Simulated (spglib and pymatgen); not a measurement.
Space group C2/m (No. 12); a = 10.0396 Å, b = 7.9178 Å, c = 7.6888 Å, α = 90.00°, β = 108.38°, γ = 90.00°

```tsv
atom	site	symmetry	x	y	z
Ga	4i	m	0.3215	0.0000	0.3450
Ga	8j	1	0.0381	0.1965	0.2051
Ga	4i	m	0.1311	0.0000	0.5986
Ga	4i	m	0.3773	0.0000	0.0201
Fe	4i	m	0.1310	0.0000	0.0132
Fe	4i	m	0.1035	0.5000	0.3095
Fe	4f	-1	0.2500	0.2500	0.5000
Fe	4h	2	0.5000	0.2203	0.5000
Fe	8j	1	0.2750	0.2681	0.1701
```

Question: Decompose the zone-centre vibrations into irreducible representations and say which are IR or Raman active.

Answer: Point group 2/m, 22 atoms in the primitive cell, 66 modes. Γ = 17Ag + 13Bg + 15Au + 21Bu. Acoustic: Au + 2Bu. IR active: 14Au + 19Bu. Raman active: 17Ag + 13Bg. Silent: none. (Labels as in phonopy's character tables, standard setting.)

Question: Which tensor components does the point group allow?

Answer: 
| Property | Value |
|---|---|
| Point group | 2/m |
| Centre of inversion | yes |
| Chiral (Sohncke) group | no |
| Spontaneous polarisation | forbidden |
| Dielectric tensor | 4 independent; non-zero ε11, ε22, ε33, ε13 |
| Piezoelectric tensor | all zero |
| Elastic tensor | 13 independent; non-zero C11, C12, C13, C15, C22, C23, C25, C33, C35, C44, C46, C55, C66 |

(Cartesian frame: b along y, a along x; Voigt indices.)

Structure: Materials Project mp-570920, relaxed with DFT. By spglib and pymatgen, symprec 0.01 Å.
